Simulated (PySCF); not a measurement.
Gas-phase reaction: Si(NH₂)₄ + 3 Si + 2 H₃SiNH₂ = 6 HSiNH₂

Computed with PySCF and rigid-rotor harmonic-oscillator thermochemistry at 1 bar. † marks an energy on the PBE0/def2-TZVP geometry and frequencies; other levels use their own. MP2 and CCSD(T) freeze the core. Open shells (unrestricted): Si (multiplicity 3, electronic degeneracy 9); the rest are closed-shell singlets. Spin-orbit splitting is ignored; it lowers the true energy and changes the entropy of Si. B3LYP is the form with VWN-RPA correlation. Si(NH₂)₄, H₃SiNH₂, HSiNH₂: computed as isolated molecules; such fragments, hydroxides, amides, oligomers or adducts are transient or little studied in the gas. MP2 isn't extrapolated to the basis-set limit; its ΔH°(298 K) is -174.1 kJ in def2-SVP and -164.2 kJ in def2-TZVPP. CCSD(T) isn't extrapolated to the basis-set limit. The harmonic model lacks anharmonicity and excited electronic states, which grow with temperature; levels with a mode under 35 cm⁻¹ are left out. Internal rotation in Si(NH₂)₄, H₃SiNH₂, HSiNH₂ is treated as a harmonic vibration of one conformer, which makes the entropy rough.

```tsv
level	ΔE electronic, kJ	ΔH°(298 K), kJ	ΔS°(298 K), J/K	ΔG°(1600 K), kJ
B3LYP/def2-TZVP†	-254	-273	102	-385
BLYP/def2-TZVP†	-315	-334	102	-446
CCSD(T)/def2-SVP†	-204	-223	102	-335
HF/def2-TZVP†	83	64	102	-48
M06-2X/def2-TZVP†	-237	-256	102	-368
MP2/def2-TZVPP†	-145	-164	102	-276
PBE/def2-TZVP†	-274	-294	102	-406
PBE0/def2-SVP†	-226	-246	102	-357
PBE0/def2-TZVP	-196	-215	102	-327
ωB97X-V/def2-TZVP†	-216	-235	102	-347
```
ΔH° is lowest at BLYP/def2-TZVP† and highest at HF/def2-TZVP†. No reference value is set beside these.
